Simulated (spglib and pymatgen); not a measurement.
**GdAl structure problem**

Consider the following.

```xyz
8
Lattice="4.5848 -3.7394 0.0000 4.5848 3.7394 0.0000 0.0000 0.0000 5.5901" Properties=species:S:1:pos:R:3 pbc="T T T"
Gd     7.4725     1.1431     4.1926
Gd     1.6970    -1.1431     1.3975
Gd     7.4725    -1.1431     1.3975
Gd     1.6970     1.1431     4.1926
Al     4.5848     0.0000     0.0000
Al     4.5848     0.0000     2.7951
Al     4.5848     2.3118     4.1926
Al     4.5848    -2.3118     1.3975
```

Question: Determine the space group and list the independent atoms.

Answer: Orthorhombic, point group mmm, Pearson symbol oS16; the primitive cell holds 8 atoms. Sites, in one of the equivalent choices of origin:

Space group Cmcm (No. 63); a = 9.170 Å, b = 7.479 Å, c = 5.590 Å, α = β = γ = 90.00°

```
atom  site  symmetry       x       y       z
----  ----  --------  ------  ------  ------
Gd      8g       ..m  0.3149  0.3472  0.2500
Al      4b     2/m..  0.0000  0.5000  0.0000
Al      4c       m2m  0.0000  0.1909  0.2500
```

Coordinates from mp-1078585 of the Materials Project (computed, not measured). Worked out with spglib and pymatgen to 0.01 Å.
